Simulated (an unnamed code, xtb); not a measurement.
One start relaxed at several levels (xtb for GFN2-xTB, else the unnamed code in def2-TZVP; the unnamed code runs unrestricted): Al(Me)2(OH2), ligands placed rigidly round Al1: T-shaped.

```xyz
12

Al     0.0048    -0.4182     0.4227
C      0.6371     0.9220     1.8335
H      1.4985     0.5691     2.4165
H     -0.1664     1.0778     2.5637
H      0.9019     1.9204     1.4622
C     -0.6297    -1.7632    -0.9929
H     -1.2932    -1.3527    -1.7667
H     -1.1555    -2.6232    -0.5566
H      0.2246    -2.1857    -1.5311
O     -0.1048     1.1099    -0.9799
H      0.4086     1.9235    -0.9994
H     -0.3259     0.8203    -1.8720
```
Charge 0, spin multiplicity 2.

Bonds are judged by distance (1.2 times the sum of covalent radii, 1.32 for bridging hydrogen, 1.5 where pieces are held stiffly; atoms across a flat four-ring of two O, N, S or halogen bridges, and doubly bridged s-block atoms, are not joined).

The multiplicity alone is fixed; the levels may sit in different spatial states.

```json
[
 {"level": "GFN2-xTB", "first stationary point": "minimum", "lowering from it (kcal/mol)": "0.0", "final structure": "same bonds, T-shaped and slightly pyramidal, O at the apex, trans C/C", "point group": "Cs", "Al–C bonds (Å)": "2.092", "Al–O bonds (Å)": "2.017", "C–H bonds (Å)": "1.096 to 1.100", "lowest mode (cm⁻¹)": "26", "rough cost (core-s, shared machine)": "-"},
 {"level": "PBE", "first stationary point": "minimum", "lowering from it (kcal/mol)": "0.0", "final structure": "same bonds, pyramidal, angles summing to 317°", "point group": "C1", "Al–C bonds (Å)": "1.987 to 1.994", "Al–O bonds (Å)": "2.115", "C–H bonds (Å)": "1.100 to 1.105", "lowest mode (cm⁻¹)": "78", "rough cost (core-s, shared machine)": "500"},
 {"level": "PBE0", "first stationary point": "minimum", "lowering from it (kcal/mol)": "0.0", "final structure": "[?]", "point group": "Cs", "Al–C bonds (Å)": "[?]", "Al–O bonds (Å)": "[?]", "C–H bonds (Å)": "[?]", "lowest mode (cm⁻¹)": "58", "rough cost (core-s, shared machine)": "500"}
]
```

Estimate the withheld PBE0 entries.


- PBE0, final structure: same bonds, pyramidal, angles summing to 308°
- PBE0, Al–C bonds (Å): 1.988
- PBE0, Al–O bonds (Å): 2.081
- PBE0, C–H bonds (Å): 1.095 to 1.099

GFN2-xTB: Another start of this set ends 1.65 kcal/mol lower at this level (pyramidal, angles summing to 297°; that end against this one: Al–O 2.09 against 2.02 Å; Al–C 2.05 against 2.09 Å; sorted bond angles differing by up to 53°; C–Al–O–H torsions 27/48/89/164° against 2/176°, perhaps another electronic state; C1).
GFN2-xTB: This xTB method has no spin polarisation; the multiplicity only sets the occupations.
PBE, PBE0: At the end point <S²> = 0.75.
PBE0: Another start of this set ends 0.42 kcal/mol lower at this level (pyramidal, angles summing to 315°; that end against this one: another conformation, C–Al–O–H torsions 28/94/145/148° against 1/3/118/121°; C1).
